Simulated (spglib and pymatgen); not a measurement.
**DySiRu: one structure**

```cif
data_Dy4Ru4Si4
_chemical_formula_sum 'Dy4 Si4 Ru4'
_space_group_name_H-M_alt 'Pnma'
_space_group_IT_number 62
_space_group_name_Hall '-P 2ac 2n'
_cell_length_a 6.98785
_cell_length_b 4.34408
_cell_length_c 7.00980
_cell_angle_alpha 90.000
_cell_angle_beta 90.000
_cell_angle_gamma 90.000
loop_
_atom_site_label
_atom_site_type_symbol
_atom_site_symmetry_multiplicity
_atom_site_Wyckoff_symbol
_atom_site_fract_x
_atom_site_fract_y
_atom_site_fract_z
_atom_site_occupancy
Dy1 Dy 4 c 0.01712 0.75000 0.18641 1
Si1 Si 4 c 0.30576 0.25000 0.10685 1
Ru1 Ru 4 c 0.15167 0.25000 0.43232 1
```

Question: Which lines does a powder of this crystal give with Fe Kα radiation (λ = 1.93735 Å)?

Answer: Simulated powder pattern, Fe Kα, λ = 1.93735 Å (kinematic, ideal powder, no thermal factors, no anomalous dispersion; the 30 strongest lines at most, above 1 %, up to 2θ = 90°):

```csv
2θ (°),I/Imax (%),hkl
30.42,34,(011)
32.09,2.6,(002)
32.19,20,(200)
34.52,26,(111)
36.09,11,(201)
41.68,4.1,(210)
44.82,96,(112)
44.88,100,(211)
46.09,29,(202)
51.84,30,(103)
51.98,31,(301)
52.97,45,(020)
53.55,14,(212)
56.16,29,(013)
58.90,5.0,(311)
59.83,2.9,(203)
63.35,6.8,(220)
65.78,4.1,(221)
69.48,3.7,(104)
71.92,7.0,(303)
72.80,16,(222)
73.40,4.4,(410)
75.46,7.7,(114)
75.67,21,(411)
76.57,8.8,(402)
77.29,20,(123)
77.40,20,(321)
83.99,2.3,(223)
86.17,2.4,(031)
89.61,9.4,(105)
```

The structure is the DFT-relaxed one (GGA, GGA+U or r2SCAN) of Materials Project entry mp-19873. Worked out with spglib and pymatgen to 0.01 Å.
